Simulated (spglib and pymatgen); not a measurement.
Data:

```yaml
crystal:
  lattice:
    - [1.94961, 1.12561, 6.47028]
    - [-1.94961, 1.12561, 6.47028]
    - [0.00000, -2.25122, 6.47028]
  atoms:
    - { symbol: Sm, position: [0.24178, 0.24178, 0.24178] }
    - { symbol: Sm, position: [0.75822, 0.75822, 0.75822] }
    - { symbol: O, position: [0.12168, 0.12168, 0.12168] }
    - { symbol: O, position: [0.87832, 0.87832, 0.87832] }
    - { symbol: F, position: [0.63010, 0.63010, 0.63010] }
    - { symbol: F, position: [0.36990, 0.36990, 0.36990] }
```

### Question
Reduce this cell to its standard setting and name the space group.

### Answer
Trigonal, point group -3m, Pearson symbol hR6; the primitive cell holds 6 atoms. Sites, in one of the equivalent choices of origin:

Space group R-3m, hexagonal axes (No. 166); a = 3.8992 Å, b = 3.8992 Å, c = 19.4108 Å, α = 90.00°, β = 90.00°, γ = 120.00°

| atom | site | symmetry | x | y | z |
|---|---|---|---|---|---|
| Sm | 6c | 3m | 0.0000 | 0.0000 | 0.2418 |
| O | 6c | 3m | 0.0000 | 0.0000 | 0.1217 |
| F | 6c | 3m | 0.0000 | 0.0000 | 0.3699 |

Coordinates from mp-9488 of the Materials Project (computed, not measured). Worked out with spglib and pymatgen to 0.01 Å.
